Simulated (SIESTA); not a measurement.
# Refining one setting for HfSiO₄ (I4_1/amd, 12 atoms in the cell)

```
CELL_PARAMETERS angstrom
     -3.29538     3.29538     2.99924
      3.29538    -3.29538     2.99924
      3.29538     3.29538    -2.99924
ATOMIC_POSITIONS crystal
  Hf 0.00000 0.00000 0.00000
  Hf 0.75000 0.25000 0.50000
  Si 0.25000 0.75000 0.50000
  Si 0.50000 0.50000 0.00000
  O  0.13409 0.31920 0.81489
  O  0.06920 0.75431 0.68511
  O  0.50431 0.31920 0.18511
  O  0.06920 0.38409 0.31489
  O  0.61591 0.93080 0.68511
  O  0.68080 0.86591 0.18511
  O  0.24569 0.93080 0.31489
  O  0.68080 0.49569 0.81489
```

Method of the run: GGA PBE, numerical atomic orbitals TZP, PseudoDojo PBE standard norm-conserving potentials (rewritten from UPF to PSML) run with SIESTA.

The starting cell comes from a database of computed structures (which also holds hypothetical and non-ambient phases and stackings), without a prior relaxation at this level. Its lattice was rescaled by a random factor within 2.5 % of one. Spin-orbit coupling is off. Values carry the incompleteness of an atom-centred basis. In the base run, with a pressure of about 3 GPa the cell is away from its equilibrium volume at this level.

Held fixed: XC.functional = GGA; XC.authors = PBE; potentials = PseudoDojo PBE standard; PAO.BasisSize = TZP; PAO.EnergyShift = 0.01 Ry; MeshCutoff = 300 Ry; OccupationFunction = MP; OccupationMPOrder = 0; ElectronicTemperature = 50 meV; MaxSCFIterations = 150; SCF.Mixer.Method = Broyden; SCF.Mixer.Weight = 0.1; SCF.Mixer.History = 6; SCF.DM.Tolerance = 1.0E-04.

ΔF is the free energy per atom less that of the last row (12 12 12).

| kgrid.MonkhorstPack | ΔF (meV/atom) | pressure (GPa) | largest force (eV/Å) | gap on the mesh (eV) | k-points | rough core time (s) |
|---|---|---|---|---|---|---|
| 1 1 1 | 327.1 | 7.43 | 0.388 | – | 1 | 40 |
| 2 2 2 | 3.5 | 3.27 | 0.307 | 5.152 | 8 | 50 |
| 3 3 3 | -0.07 | 3.25 | 0.320 | 5.234 | 14 | 50 |
| 4 4 4 | -0.01 | 3.26 | 0.321 | 5.155 | 44 | 70 |
| 5 5 5 | 0.00 | 3.26 | 0.321 | 5.138 | 63 | 80 |
| 6 6 6 | 0.00 | 3.26 | 0.321 | 5.150 | 132 | 100 |
| 7 7 7 | 0.00 | 3.26 | 0.321 | 5.132 | 172 | 100 |
| 8 8 8 | 0.00 | 3.26 | 0.321 | 5.142 | 296 | 200 |
| 10 10 10 | 0.00 | 3.26 | 0.321 | 5.132 | 560 | 300 |
| 12 12 12 | 0.00 | 3.26 | 0.321 | 5.132 | 948 | 600 |

Energy within 10 meV/atom of the last row: from kgrid.MonkhorstPack = 2 2 2 on; the one before it is off by 330 meV/atom.

Largest force within 0.02 eV/Å of the last row: from kgrid.MonkhorstPack = 2 2 2 on; the one before it is off by 0.067 eV/Å. The value it settles on is 0.321 eV/Å at this level of theory and with the other settings as held.

Gaps are taken between levels on the mesh.
